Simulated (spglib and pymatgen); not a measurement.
Space group Pm-3m (No. 221); a = b = c = 4.2325 Å, α = β = γ = 90.00°

| atom | site | symmetry | x | y | z |
|---|---|---|---|---|---|
| Rb | 1a | m-3m | 0.0000 | 0.0000 | 0.0000 |
| Mn | 1b | m-3m | 0.5000 | 0.5000 | 0.5000 |
| F | 3c | 4/mm.m | 0.0000 | 0.5000 | 0.5000 |

Problem. How many optical modes are there at Γ, of which symmetry, and which show in IR and Raman spectra?

Solution. Point group m-3m, 5 atoms in the primitive cell, 15 modes. Γ = 4T1u + T2u. Acoustic: T1u. IR active: 3T1u. Raman active: none. Silent: T2u. (Labels as in phonopy's character tables, standard setting.)

Structure: Materials Project mp-558749, relaxed with DFT. Analysis: spglib and pymatgen, 0.01 Å.
